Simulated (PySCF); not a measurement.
Gas-phase reaction: 2 CuCl + 2 CCl3 = Cu2 + 2 CCl4

Method: PySCF energies plus ideal-gas RRHO corrections (1 bar). 'Table' is the NASA 1993 thermochemical table (part measured, part estimated). After a fit of one offset per element over all species, the range-separated, M06-2X, PBE0/def2-QZVP and CCSD(T)/def2-TZVPP enthalpies, where run, lie to one side of the table for Cu2 (-17 kJ/mol): a fault of the table's entry, another state or a shared error of the levels is possible; this was not checked at source. † marks an energy on the PBE0/def2-TZVP geometry and frequencies. MP2 and CCSD(T) freeze the core. Open shells (unrestricted): CCl3 (multiplicity 2); the rest are closed-shell singlets. Cu: all electrons, no relativistic terms. MP2 isn't extrapolated to the basis-set limit; its ΔH°(298 K) is -41.4 kJ in def2-SVP and -53.0 kJ in def2-TZVPP. CCSD(T) isn't extrapolated to the basis-set limit; its ΔH°(298 K) is -35.3 kJ in def2-SVP and -29.4 kJ in def2-TZVPP. The harmonic model lacks anharmonicity and excited electronic states, which grow with temperature; levels with a mode under 35 cm⁻¹ are left out. The table's entry may be an old estimate for CuCl, CCl3, Cu2 (not checked at source). Warning, large T1 diagnostic: Cu2, CuCl (CCSD(T)/def2-SVP†, CCSD(T)/def2-TZVPP†).

log10 K (1 bar standard state):

| T (K) | table | CCSD(T)/def2-SVP† | CCSD(T)/def2-TZVPP† | MP2/def2-SVP† |
|---|---|---|---|---|
| 500 | -5.8 | -7.6 | -8.2 | -7.0 |
| 800 | -7.5 | -8.9 | -9.2 | -8.5 |
| 1800 | -8.9 | -9.8 | -10.0 | -9.6 |
| 2000 | -9.0 | -9.9 | -10.0 | -9.7 |
| 2500 | -9.1 | -9.9 | -10.1 | -9.8 |
Ten kJ in ΔG° is worth 1.04 decades in K at 500 K and 0.21 at 2500 K.
